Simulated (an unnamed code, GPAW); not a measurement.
## nonane-1,9-dithiol between two Ir chains: relaxation, then transmission at several levels

Aim: the conductance of nonane-1,9-dithiol between two Ir chains after relaxation, and whether geometry, basis or functional moves it most.

Method: unnamed-code plane waves; relaxation of the junction with the lead ends held; PAW set soft_1, in the first sound run; inputs show where later runs differ, in GPAW 26.7.0 and the unnamed code.

### Step 1. Starting point

The cell holds 45 atoms: 16 Ir, 2 S, 18 H and 9 C. Its edges and angles: a = 16.554 Å, b = 10.781 Å, c = 47.044 Å, α = 90.0°, β = 90.0°, γ = 90.0°. Regions: left lead, 8 atoms (8 Ir); channel, 29 atoms (2 S, 18 H and 9 C); right lead, 8 atoms (8 Ir). Vacuum lies along a and b. The structure is stacked along c, and the current runs across the ab planes.

### Step 2. Relaxation

Transmission follows bond lengths closely, so the atoms between the held lead ends are relaxed first, from a slightly shaken start that lets symmetry break.

input.yaml

```yaml
crystal:
  lattice:
    - [16.5543084158, 0.0, 0.0]
    - [0.0, 10.7806395984, 0.0]
    - [0.0, 0.0, 47.0436721273]
  atoms:
    - { symbol: Ir, position: [0.5, 0.5, 0.0244453706] }
    - { symbol: Ir, position: [0.5, 0.5, 0.0733361118] }
    - { symbol: Ir, position: [0.5, 0.5, 0.122226853] }
    - { symbol: Ir, position: [0.5, 0.5, 0.1711175943] }
    - { symbol: Ir, position: [0.5, 0.5, 0.2200083355] }
    - { symbol: Ir, position: [0.5, 0.5, 0.2688990767] }
    - { symbol: Ir, position: [0.4991702489, 0.4982667299, 0.3178760931] }
    - { symbol: Ir, position: [0.5015293347, 0.4995867629, 0.3668479465] }
    - { symbol: S, position: [0.6225962889, 0.6174739435, 0.3577771453] }
    - { symbol: H, position: [0.7575721914, 0.5913717162, 0.3754140442] }
    - { symbol: H, position: [0.6974874943, 0.4545451448, 0.3803844819] }
    - { symbol: C, position: [0.6951012063, 0.5566454549, 0.3831142865] }
    - { symbol: C, position: [0.679201726, 0.5990094095, 0.4128153187] }
    - { symbol: H, position: [0.6763315481, 0.6942976449, 0.4138611066] }
    - { symbol: H, position: [0.6225902451, 0.561980959, 0.4182193022] }
    - { symbol: H, position: [0.8036741794, 0.5750310211, 0.4257629302] }
    - { symbol: H, position: [0.7421005676, 0.4432382352, 0.4331634931] }
    - { symbol: C, position: [0.7405140165, 0.5441362301, 0.4333817284] }
    - { symbol: C, position: [0.7349823234, 0.5953405291, 0.4653298143] }
    - { symbol: H, position: [0.7352950853, 0.6906076874, 0.4646213908] }
    - { symbol: H, position: [0.6058211247, 0.5749233799, 0.4655328539] }
    - { symbol: H, position: [0.7863939055, 0.5627188894, 0.476385194] }
    - { symbol: H, position: [0.6597514202, 0.4448133629, 0.4778596791] }
    - { symbol: C, position: [0.6588248469, 0.5447539856, 0.4793563734] }
    - { symbol: C, position: [0.6466408912, 0.5918454458, 0.509268665] }
    - { symbol: H, position: [0.6493679967, 0.6970935525, 0.5101999935] }
    - { symbol: H, position: [0.5871628901, 0.5611948321, 0.5158903556] }
    - { symbol: H, position: [0.7705252585, 0.5653043785, 0.521845821] }
    - { symbol: H, position: [0.7083247732, 0.4330610309, 0.5288534401] }
    - { symbol: C, position: [0.7115122614, 0.5361000829, 0.5301301174] }
    - { symbol: C, position: [0.7010864595, 0.5861494012, 0.5597925088] }
    - { symbol: H, position: [0.7001258702, 0.6844550273, 0.5608319189] }
    - { symbol: H, position: [0.5688377492, 0.5791612755, 0.5641962226] }
    - { symbol: H, position: [0.7533040972, 0.5516104872, 0.572565239] }
    - { symbol: H, position: [0.615384536, 0.4353836878, 0.57267454] }
    - { symbol: C, position: [0.6201529027, 0.542766001, 0.5746715516] }
    - { symbol: S, position: [0.6181856621, 0.5866504284, 0.6111789145] }
    - { symbol: Ir, position: [0.4997602739, 0.5027171694, 0.6326160478] }
    - { symbol: Ir, position: [0.498739371, 0.497295977, 0.6819603731] }
    - { symbol: Ir, position: [0.5, 0.5, 0.7311009233] }
    - { symbol: Ir, position: [0.5, 0.5, 0.7799916645] }
    - { symbol: Ir, position: [0.5, 0.5, 0.8288824057] }
    - { symbol: Ir, position: [0.5, 0.5, 0.877773147] }
    - { symbol: Ir, position: [0.5, 0.5, 0.9266638882] }
    - { symbol: Ir, position: [0.5, 0.5, 0.9755546294] }
kpoints:
  mp_grid: { grid: [1, 1, 2] }
hamiltonian:
  xc: pbe
  pseudopotentials: { kind: paw, paw: { folder: soft_1 } }
scf:
  occupations: { method: fermi_dirac, width: 0.1 }
relax:
  f_tol: 0.03
  max_steps: 80
  constraints: [{ sites: [0, 1, 2, 3, 4, 5, 39, 40, 41, 42, 43, 44] }]
```

Run with:

```console
$ dft run input.yaml --threads 4 --pin off --max-ram 8192MiB --backend cpu --events-out ev --progress --plain --runs-dir out
```

Numbers of over 12 decimals in the logs are rounded to 6 here.

The program printed:

```text
projector tables: rebuilt, as memory chose (as under --projector-tables rebuilt)
Engine: dft, aarch64-unknown-linux-gnu
Pseudopotentials: kind: paw
Pseudopotential: Ir, paw, valence charge 17, recommended cutoff 420 eV (normal), soft_1/Ir.paw
Pseudopotential: S, paw, valence charge 6, recommended cutoff 420 eV (normal), soft_1/S.paw
Pseudopotential: H, paw, valence charge 1, recommended cutoff 420 eV (normal), soft_1/H.paw
Pseudopotential: C, paw, valence charge 4, recommended cutoff 420 eV (normal), soft_1/C.paw
Functional definition: PBE
  parameter kappa = 0.804
  parameter beta = 0.066725
  exchange = pbe_x(kappa = kappa, mu = beta*pi^2/3)
  correlation = pbe_c(beta = beta)
Crystal: 45 atoms, lattice volume = 8395.698 Å³
Basis set: ecut = 420 eV, 163999 PW (Γ), exchange–correlation on 240×150×640 points (8 copies of the dense FFT grid, shifted against one another)
Bands: 214, of which v1, the nominal top of the filled ones, is band 169 counted from 1 (168 counted from 0)
Symmetry: 1 space group operations
Space group: P1 (ITA 1), of the structure as read, at distance tolerance 2.0e-4 Å
k-points: 2
Non-local potential: Ir, projectors of the file, l = 0: 3, l = 1: 2, l = 2: 2, l = 3: 1
Non-local potential: S, projectors of the file, l = 0: 2, l = 1: 2, l = 2: 1
Non-local potential: H, projectors of the file, l = 0: 2, l = 1: 1
Non-local potential: C, projectors of the file, l = 0: 2, l = 1: 2, l = 2: 1
PAW form: soft (Blöchl's): semilocal exchange-correlation on the pseudo side does not see the compensation charge
PAW one-centre angular grid: Ir, 590 points (default); XC on 64 Gauss nodes
PAW one-centre angular grid: S, 110 points (default); XC on 64 Gauss nodes
PAW one-centre angular grid: H, 110 points (default); XC on 64 Gauss nodes
PAW one-centre angular grid: C, 110 points (default); XC on 64 Gauss nodes
Initial density: superposition of atomic densities (neutral atoms: chi_scale 0, normalization atom)
Initial wavefunctions: pseudopotential atomic-orbital guess
Functional: x = pbe(κ = 0.804, μ = 0.219515), c = pbe(β = 0.066725)
SCF iter   1: F=—  HF=-195299.565160 eV  |F-HF|=—  |Δ(HF+E_count)|=         —  Δρ=2.52e-2  dr2=8.08e1  ethr=3.10e-3  ⟨swp⟩=8.0  Hψ=1876  notcnv=0  defer=34
preconditioner: auto → LDOS  [metal: Δε(μ)=0.101 eV  Ē_g=6.502 eV  σ=0.100 eV  W_gap=0.23  n_scr=562 (ndim 8)  ℏωp=5.7 eV  f_vac=0.838  D(μ)=41.32/eV (n_scr^D=116)  β→1.0]
SCF iter   2: F=—  HF=-195299.749844 eV  |F-HF|=—  |Δ(HF+E_count)|=   1.85e-1  Δρ=2.66e-2  dr2=1.91e2  ethr=3.10e-3  ⟨swp⟩=5.5  Hψ=1131  notcnv=0  defer=34  recentre
SCF iter   3: F=—  HF=-195283.142450 eV  |F-HF|=—  |Δ(HF+E_count)|=    1.66e1  Δρ=8.43e-3  dr2=1.05e1  ethr=3.10e-3  ⟨swp⟩=4.0  Hψ=1036  notcnv=0  defer=32
SCF iter   4: F=—  HF=-195280.784153 eV  |F-HF|=—  |Δ(HF+E_count)|=    2.36e0  Δρ=2.88e-3  dr2=1.84e0  ethr=3.10e-3  ⟨swp⟩=4.5  Hψ=774  notcnv=0  defer=32
SCF iter   5: F=—  HF=-195280.460921 eV  |F-HF|=—  |Δ(HF+E_count)|=   3.23e-1  Δρ=1.18e-3  dr2=6.21e-1  ethr=5.44e-4  ⟨swp⟩=4.0  Hψ=769  notcnv=0  defer=32
SCF iter   6: F=—  HF=-195280.353816 eV  |F-HF|=—  |Δ(HF+E_count)|=   1.07e-1  Δρ=6.76e-4  dr2=1.71e-1  ethr=1.84e-4  ⟨swp⟩=4.0  Hψ=668  notcnv=0  defer=32
SCF iter   7: F=—  HF=-195280.305377 eV  |F-HF|=—  |Δ(HF+E_count)|=   4.84e-2  Δρ=2.97e-4  dr2=2.98e-2  ethr=5.07e-5  ⟨swp⟩=2.0  Hψ=590  notcnv=0  defer=34
SCF iter   8: F=—  HF=-195280.296176 eV  |F-HF|=—  |Δ(HF+E_count)|=   9.20e-3  Δρ=1.59e-4  dr2=5.52e-3  ethr=8.83e-6  ⟨swp⟩=2.0  Hψ=608  notcnv=0  defer=34
SCF iter   9: F=—  HF=-195280.294968 eV  |F-HF|=—  |Δ(HF+E_count)|=   1.21e-3  Δρ=8.35e-5  dr2=1.04e-3  ethr=1.63e-6  ⟨swp⟩=2.5  Hψ=537  notcnv=0  defer=34
SCF iter  10: F=—  HF=-195280.294873 eV  |F-HF|=—  |Δ(HF+E_count)|=   9.53e-5  Δρ=2.75e-5  dr2=1.13e-4  ethr=3.07e-7  ⟨swp⟩=2.0  Hψ=614  notcnv=0  defer=34
SCF iter  11: F=—  HF=-195280.294917 eV  |F-HF|=—  |Δ(HF+E_count)|=   4.39e-5  Δρ=1.13e-5  dr2=2.29e-5  ethr=3.34e-8  ⟨swp⟩=2.0  Hψ=616  notcnv=0  defer=34
SCF iter  12: F=-195280.294933 eV  HF=-195280.294933 eV  |F-HF|=6.22e-7  |Δ(HF+E_count)|=   1.66e-5  Δρ=5.12e-6  dr2=5.16e-6  ethr=6.66e-9  ⟨swp⟩=4.0  Hψ=1128  notcnv=0
smearing: bands 168 to 169 share 2.064 electrons (they would hold 2.000 with every lower band full and every higher one empty; bands counted from 0; each is filled to between 0.5073 and 0.5245 of a full level; at each k-point the levels lie within 6.9e-3 eV, against a smearing width of 0.1000 eV). The entropy term TS of this state is 1.7784 eV
SCF 1 converged in 12 iterations: F = -195280.294933 eV  dr2 = 5.16e-6
  greatest PAW one-centre occupation: 1.000 electrons in one spin orbital (limit 2), on the Ir atom at site 5 (counted from 0), in its partial waves of l = 0
relax step   1: F+E_penalty+E_count = -195280.29493266 eV  Δ(F+E_penalty+E_count) = +0.000e0 eV  max|allowed force component| = 3.287e0 eV/Å  Δτ_max = 0.0000 Å  (12 SCF iters, dr2 threshold 2.25e-5 eV, accepted)
Initial density: handed on by an earlier stage of this run
Initial wavefunctions: those handed on with the density
iter 1 solved again at ethr=2.89e-3 eV; its pass at ethr=3.10e-3 eV (dr2=9.78e0 eV) is discarded
SCF iter   1: F=—  HF=-195282.233545 eV  |F-HF|=—  |Δ(HF+E_count)|=         —  Δρ=6.23e-3  dr2=8.24e0  ethr=2.89e-3  ⟨swp⟩=1.0  Hψ=1696  notcnv=0  defer=26
preconditioner: auto → LDOS  [metal: Δε(μ)=0.008 eV  Ē_g=6.096 eV  σ=0.100 eV  W_gap=0.02  n_scr=562 (ndim 8)  ℏωp=5.8 eV  f_vac=0.857  D(μ)=52.28/eV (n_scr^D=172)  β→1.0]
SCF iter   2: F=—  HF=-195282.048308 eV  |F-HF|=—  |Δ(HF+E_count)|=   1.85e-1  Δρ=2.80e-3  dr2=1.15e0  ethr=2.44e-3  ⟨swp⟩=3.0  Hψ=661  notcnv=0  defer=26
SCF iter   3: F=—  HF=-195281.931635 eV  |F-HF|=—  |Δ(HF+E_count)|=   1.17e-1  Δρ=1.71e-3  dr2=4.06e-1  ethr=3.39e-4  ⟨swp⟩=3.0  Hψ=1004  notcnv=0  defer=34
SCF iter   4: F=—  HF=-195281.847197 eV  |F-HF|=—  |Δ(HF+E_count)|=   8.44e-2  Δρ=6.91e-4  dr2=6.61e-2  ethr=1.20e-4  ⟨swp⟩=2.0  Hψ=575  notcnv=0  defer=34
SCF iter   5: F=—  HF=-195281.837601 eV  |F-HF|=—  |Δ(HF+E_count)|=   9.60e-3  Δρ=2.29e-4  dr2=8.99e-3  ethr=1.95e-5  ⟨swp⟩=2.0  Hψ=710  notcnv=0  defer=34
SCF iter   6: F=—  HF=-195281.837426 eV  |F-HF|=—  |Δ(HF+E_count)|=   1.75e-4  Δρ=1.20e-4  dr2=2.95e-3  ethr=2.66e-6  ⟨swp⟩=2.0  Hψ=495  notcnv=0  defer=34
SCF iter   7: F=—  HF=-195281.837617 eV  |F-HF|=—  |Δ(HF+E_count)|=   1.91e-4  Δρ=5.54e-5  dr2=4.90e-4  ethr=8.72e-7  ⟨swp⟩=2.0  Hψ=399  notcnv=0  defer=34
SCF iter   8: F=—  HF=-195281.837657 eV  |F-HF|=—  |Δ(HF+E_count)|=   4.03e-5  Δρ=2.84e-5  dr2=1.35e-4  ethr=1.45e-7  ⟨swp⟩=2.0  Hψ=564  notcnv=0  defer=34
[...]
relax step  38: F+E_penalty+E_count = -195284.14144786 eV  Δ(F+E_penalty+E_count) = -1.281e-3 eV  max|allowed force component| = 2.907e-2 eV/Å  Δτ_max = 0.0237 Å  (7 SCF iters, dr2 threshold 2.24e-6 eV, accepted)
iter 1 solved again at ethr=4.41e-10 eV; its pass at ethr=3.10e-3 eV (dr2=1.49e-6 eV) is discarded
SCF iter   1: F=—  HF=-195284.141463 eV  |F-HF|=—  |Δ(HF+E_count)|=         —  Δρ=2.82e-6  dr2=1.49e-6  ethr=4.41e-10  ⟨swp⟩=1.0  Hψ=1064  notcnv=0  defer=16
preconditioner: auto → LDOS  [metal: Δε(μ)=0.037 eV  Ē_g=6.077 eV  σ=0.100 eV  W_gap=0.09  n_scr=562 (ndim 8)  ℏωp=5.8 eV  f_vac=0.857  D(μ)=47.40/eV (n_scr^D=152)  β→1.0]
SCF iter   2: F=—  HF=-195284.141447 eV  |F-HF|=—  |Δ(HF+E_count)|=   1.58e-5  Δρ=1.83e-6  dr2=4.57e-7  ethr=4.41e-10  ⟨swp⟩=2.0  Hψ=515  notcnv=0  defer=16
SCF iter   3: F=—  HF=-195284.141448 eV  |F-HF|=—  |Δ(HF+E_count)|=   8.49e-7  Δρ=1.32e-6  dr2=3.02e-7  ethr=1.35e-10  ⟨swp⟩=3.0  Hψ=605  notcnv=0  defer=16
SCF iter   4: F=-195284.141449 eV  HF=-195284.141449 eV  |F-HF|=2.22e-7  |Δ(HF+E_count)|=   6.44e-7  Δρ=3.42e-7  dr2=1.85e-8  ethr=2.96e-11  ⟨swp⟩=3.0  Hψ=1466  notcnv=0
SCF 39 converged in 4 iterations: F = -195284.141449 eV  dr2 = 1.85e-8
relax step  39: F+E_penalty+E_count = -195284.14144904 eV  Δ(F+E_penalty+E_count) = -1.184e-6 eV  max|allowed force component| = 2.914e-2 eV/Å  Δτ_max = 0.0000 Å  (4 SCF iters, accepted)
SCF converged after 4 iterations
Free energy (F): -195284.141449 eV
Harris-Foulkes:  -195284.141449 eV  (|F-HF|=2.22e-7)
Internal energy: -195282.649774 eV  (E = F + TS)
E sigma→0 (E₀):  -195283.395612 eV
Entropy (-TS):   -1.491675 eV (-33.148 meV/atom)
Fermi energy:    -4.147981 eV
--- Per-component energies (eV) ---
  E_band       = -9774.241235
  E_kinetic    = 9865.448264
  E_local      = -126455.007177  (includes V_loc(G=0)·N_el)
  E_nonlocal   = 3371.494492
  E_hartree    = 56487.982346
  E_xc         = -4382.263949
  E_vxc        = -4910.204912  (∫ρ·V_xc dr)
  E_paw        = -150388.482099  (= ΣΔE_a)
  E_vpaw       = -4621.919287  (= ΣTr[D̂ρ^β])
  E_aug_tail   = -0.013612  (compensation charges beyond the density's cutoff)
  E_ewald      = 16218.191961
  E_smearing   = -1.491675  (= −TS)
  E_closure    = -0.000000  (closes the sum)
  Σ components = -195284.141449   (vs F -195284.141449, Δ=0.00e0)
--- Forces (eV/Å), atoms counted from 1 ---
  atom   1  Ir    -0.01897841     0.04263944    -0.03774493
  atom   2  Ir    -0.00837094    -0.04530999    -0.08806938
  atom   3  Ir     0.01693364     0.06693998     0.01847669
  atom   4  Ir    -0.00472088     0.00137564     0.30663785
  atom   5  Ir     0.41751985    -0.27406857    -0.38579934
  atom   6  Ir    -0.39365034     0.24592047     0.08429282
  atom   7  Ir    -0.00053155     0.00935566     0.00835164
  atom   8  Ir    -0.01220852    -0.01223395    -0.00836504
  atom   9  S      0.02568547    -0.02055979     0.00223486
  atom  10  H      0.00201150    -0.00312076     0.00598749
  atom  11  H     -0.00883819     0.00372582    -0.00200576
  atom  12  C     -0.00556483     0.02233471    -0.00504541
  atom  13  C     -0.00688296     0.00085060     0.00584801
  atom  14  H      0.00922245    -0.00858156    -0.00055914
  atom  15  H      0.00423249     0.00906156    -0.00236018
  atom  16  H     -0.00742766    -0.01110407     0.00343257
  atom  17  H     -0.01112919     0.01066248    -0.00051591
  atom  18  C      0.00779715    -0.00228063    -0.00376453
  atom  19  C     -0.00674775     0.01147574     0.01009395
  atom  20  H      0.01754320    -0.01590377     0.00101011
  atom  21  H      0.01662382     0.00925259     0.00574146
  atom  22  H     -0.01505233    -0.01127936    -0.00718812
  atom  23  H     -0.01631542     0.01588193     0.00000885
  atom  24  C      0.00492398    -0.01192537    -0.00820678
  atom  25  C     -0.01237408     0.01081930     0.01394481
  atom  26  H      0.01607259    -0.02747390     0.00099388
  atom  27  H      0.01574441     0.01662348    -0.00962720
  atom  28  H     -0.01593192    -0.01260204     0.00924771
  atom  29  H     -0.01382476     0.02621945    -0.00375249
  atom  30  C      0.00993635    -0.01237901    -0.01109530
  atom  31  C      0.00029105     0.02352938     0.01196757
  atom  32  H      0.01880444    -0.02774765     0.00367842
  atom  33  H      0.02314605     0.00534175     0.00212192
  atom  34  H     -0.02914221    -0.01175006    -0.00748960
  atom  35  H     -0.01196270     0.01894036    -0.00260161
  atom  36  C     -0.00652134    -0.01654995    -0.01266577
  atom  37  S     -0.00973322    -0.00162553     0.00198026
  atom  38  Ir     0.02172822     0.00636898    -0.00334700
  atom  39  Ir    -0.01878906    -0.00687861    -0.00212197
  atom  40  Ir    -0.33977984    -0.08848309     0.02864747
  atom  41  Ir     0.39331175     0.09701135     0.27979020
  atom  42  Ir     0.00914864     0.00483647    -0.36527462
  atom  43  Ir    -0.00985693    -0.05143201     0.03965011
  atom  44  Ir     0.01171310     0.04008800     0.14478154
  atom  45  Ir    -0.05799168    -0.02591325    -0.02137647
  max |Σ_I F_I| component: 6.35e-5 eV/Å
--- Relaxed structure (39 steps of the walk, 39 accepted, 0 SCFs on fresh bases) ---
  F+E_penalty+E_count = -195284.14144904 eV   max|allowed force component| = 2.914e-2 eV/Å
  atoms:
    - { symbol: Ir, position: [0.500000, 0.5, 0.0244453706] }
    - { symbol: Ir, position: [0.500000, 0.5, 0.0733361118] }
    - { symbol: Ir, position: [0.500000, 0.5, 0.122226853] }
    - { symbol: Ir, position: [0.500000, 0.5, 0.1711175943] }
    - { symbol: Ir, position: [0.500000, 0.5, 0.2200083355] }
    - { symbol: Ir, position: [0.500000, 0.5, 0.2688990767] }
    - { symbol: Ir, position: [0.575201, 0.403010, 0.303600] }
    - { symbol: Ir, position: [0.553317, 0.242354, 0.337527] }
    - { symbol: S, position: [0.543759, 0.433967, 0.350149] }
    - { symbol: H, position: [0.646061, 0.570225, 0.368914] }
    - { symbol: H, position: [0.676506, 0.412278, 0.373062] }
    - { symbol: C, position: [0.626324, 0.477476, 0.375741] }
    - { symbol: C, position: [0.593275, 0.480398, 0.406277] }
    - { symbol: H, position: [0.541946, 0.545406, 0.407261] }
    - { symbol: H, position: [0.569326, 0.388381, 0.411938] }
    - { symbol: H, position: [0.689980, 0.602549, 0.418750] }
    - { symbol: H, position: [0.704758, 0.448016, 0.429499] }
    - { symbol: C, position: [0.658577, 0.521374, 0.427763] }
    - { symbol: C, position: [0.629231, 0.557958, 0.457795] }
    - { symbol: H, position: [0.579434, 0.625530, 0.455776] }
    - { symbol: H, position: [0.547666, 0.408309, 0.469099] }
    - { symbol: H, position: [0.679172, 0.608900, 0.467999] }
    - { symbol: H, position: [0.649227, 0.379869, 0.478170] }
    - { symbol: C, position: [0.602319, 0.452694, 0.477764] }
    - { symbol: C, position: [0.584705, 0.495278, 0.508620] }
    - { symbol: H, position: [0.549778, 0.582524, 0.507918] }
    - { symbol: H, position: [0.545046, 0.426522, 0.518886] }
    - { symbol: H, position: [0.704330, 0.570592, 0.514665] }
    - { symbol: H, position: [0.690528, 0.424411, 0.530454] }
    - { symbol: C, position: [0.660749, 0.514709, 0.526917] }
    - { symbol: C, position: [0.649757, 0.581667, 0.555775] }
    - { symbol: H, position: [0.611445, 0.664299, 0.552804] }
    - { symbol: H, position: [0.551824, 0.482494, 0.578404] }
    - { symbol: H, position: [0.709423, 0.616915, 0.562330] }
    - { symbol: H, position: [0.649958, 0.417018, 0.583168] }
    - { symbol: C, position: [0.616256, 0.504198, 0.580583] }
    - { symbol: S, position: [0.633166, 0.596034, 0.613980] }
    - { symbol: Ir, position: [0.559477, 0.548820, 0.650326] }
    - { symbol: Ir, position: [0.594980, 0.538782, 0.696858] }
    - { symbol: Ir, position: [0.500000, 0.5, 0.7311009233] }
    - { symbol: Ir, position: [0.500000, 0.5, 0.7799916645] }
    - { symbol: Ir, position: [0.500000, 0.5, 0.828882] }
    - { symbol: Ir, position: [0.500000, 0.5, 0.877773] }
    - { symbol: Ir, position: [0.500000, 0.5, 0.9266638882] }
    - { symbol: Ir, position: [0.500000, 0.5, 0.9755546294] }
```

The job ended after 55 min (4 threads of Arm Neoverse V1, shared host; peak memory 7.5 GiB; 3.6 h of CPU time).

The steps of the relaxation (22 of 39):

```csv
step,energy less that of the first step (eV),largest force component (eV/Å)
1,0.0000,3.2871
3,-1.9584,0.8055
5,-2.5421,0.6129
6,-2.7819,0.4667
8,-3.1656,0.3155
10,-3.3946,0.1622
12,-3.4934,0.1197
14,-3.5608,0.1361
15,-3.5898,0.3386
17,-3.6537,0.1873
19,-3.7037,0.1439
21,-3.7432,0.1452
23,-3.7692,0.3200
25,-3.7889,0.2291
26,-3.8028,0.1268
28,-3.8150,0.1569
30,-3.8259,0.1938
32,-3.8371,0.0502
34,-3.8411,0.1092
35,-3.8436,0.0329
37,-3.8452,0.0840
39,-3.8465,0.0291
```

The atoms that moved most (Å):

```csv
atom,dx,dy,dz,length
Ir8,0.857,-2.773,-1.379,3.214
H14,-2.225,-1.605,-0.310,2.761
H20,-2.580,-0.702,-0.416,2.706
S9,-1.305,-1.978,-0.359,2.397
H15,-0.882,-1.872,-0.296,2.090
H26,-1.649,-1.235,-0.107,2.063
H21,-0.963,-1.796,0.168,2.045
C13,-1.422,-1.279,-0.308,1.937
```

Numbers from this step:

| Item | Value |
| --- | --- |
| free energy | -195284.1414 eV |
| smearing term TS | 1.492 eV |
| symmetry operations | 1 |

The relaxation lowered the energy of the cell by 3.85 eV.

(Continued in part 2 of 5.)

[Logs are printed without paths, hosts, clocks, repeated set-up lines and the standing remarks that a program may print on its own settings, such as how far it seeks lower states.]

[Hosts, paths, dates, database ids (printed as entryN), source tags and the programs' standing remarks are cut or masked in the printed files.]
